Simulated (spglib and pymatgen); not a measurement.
Space group R-3, hexagonal axes (No. 148); a = b = 7.5491 Å, c = 7.6296 Å, α = β = 90.00°, γ = 120.00°

```tsv
atom	site	symmetry	x	y	z
Rb	3b	-3.	0.0000	0.0000	0.5000
Sb	3a	-3.	0.0000	0.0000	0.0000
F	18f	1	0.0556	0.2246	0.1470
```

Describe the stacking of atomic layers parallel to (100) and the surface mesh of an ideal cut.

Surface mesh 7.549 Å × 7.630 Å, angle 90.0°, area 57.60 Å². The stacking repeats (up to a lateral shift) every 2.179 Å. Layers (atoms within 0.1 Å grouped), per mesh:

```csv
layer,height (Å),atoms,formal charge,gap to next (Å)
1,0.00,F,-1,0.35
2,0.35,F,-1,0.38
3,0.73,F2,-2,0.38
4,1.11,F,-1,0.35
5,1.45,F,-1,0.36
6,1.82,Rb Sb,+6,0.36
```

With formal charges Rb +1, Sb +5, F -1: every repeat unit of whole layers carries a dipole, Tasker type III (polar); the ideal cut needs charge compensation.

The structure is the DFT-relaxed one (GGA, GGA+U or r2SCAN) of Materials Project entry mp-9821. Analysis: spglib and pymatgen, 0.01 Å.
